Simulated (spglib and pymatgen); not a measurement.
Simulated powder pattern, Fe Kα, λ = 1.93735 Å (kinematic, ideal powder, no thermal factors, no anomalous dispersion; the 14 strongest lines at most, above 1 %, up to 2θ = 90°):

| 2θ (°) | I/Imax (%) |
|---|---|
| 24.74 | 21 |
| 31.23 | 44 |
| 34.13 | 100 |
| 35.81 | 22 |
| 36.91 | 35 |
| 38.95 | 28 |
| 40.94 | 32 |
| 50.74 | 28 |
| 52.37 | 31 |
| 53.94 | 34 |
| 55.27 | 29 |
| 68.59 | 15 |
| 76.91 | 15 |
| 78.31 | 16 |

Pick the candidate that matches the pattern.
A. Ba(NiAs)2, C2/m (No. 12), a = 12.4444 Å, b = 4.1332 Å, c = 4.1507 Å, α = γ = 90.00°, β = 108.87°
B. NiPtF6, R-3, hexagonal axes (No. 148), a = b = 4.9021 Å, c = 13.6251 Å, α = β = 90.00°, γ = 120.00°
C. BaNiF4, Cmc2₁ (No. 36), a = 4.1769 Å, b = 14.3970 Å, c = 5.8108 Å, α = β = γ = 90.00°
D. Rb2NiF4, I4/mmm (No. 139), a = b = 4.0837 Å, c = 13.6575 Å, α = β = γ = 90.00°

C, BaNiF4, Cmc2₁ (No. 36), a = 4.1769 Å, b = 14.3970 Å, c = 5.8108 Å, α = β = γ = 90.00°

Other candidates: Ba(NiAs)2, DFT-relaxed, Materials Project mp-1070400; NiPtF6, DFT-relaxed, Materials Project mp-558838; Rb2NiF4, DFT-relaxed, Materials Project mp-561317.

Coordinates from mp-555321 of the Materials Project (computed, not measured). Worked out with spglib and pymatgen to 0.01 Å.
